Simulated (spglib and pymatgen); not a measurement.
## Hf2N: a form to analyse

An unreduced description of a crystal follows.

```
Hf2N
1.0
    5.31312     0.00000    -3.24210
    0.00000     5.31312    -3.24210
    5.31312     0.00000     0.00000
Hf N
4 2
Direct
  0.40883   0.58358   0.10459
  0.99991   0.49250   0.01351
  0.40883   0.08358   0.01351
  0.99991   0.99250   0.92243
  0.70437   0.78804   0.01351
  0.70437   0.28804   0.51351
```

Question: What is the symmetry of this crystal? Give space group, standard cell and sites.

Answer: Tetragonal, point group 4/mmm, Pearson symbol tP6, anti-rutile structure; the primitive cell holds 6 atoms. Sites, in one of the equivalent choices of origin:

Space group P4₂/mnm (No. 136); a = b = 5.313 Å, c = 3.242 Å, α = β = γ = 90.00°

```
atom  site  symmetry       x       y       z
----  ----  --------  ------  ------  ------
Hf      4f      m.2m  0.2955  0.2955  0.0000
N       2a      m.mm  0.0000  0.0000  0.0000
```

Coordinates from mp-864647 of the Materials Project (computed, not measured). (spglib and pymatgen; tolerance 0.01 Å.)
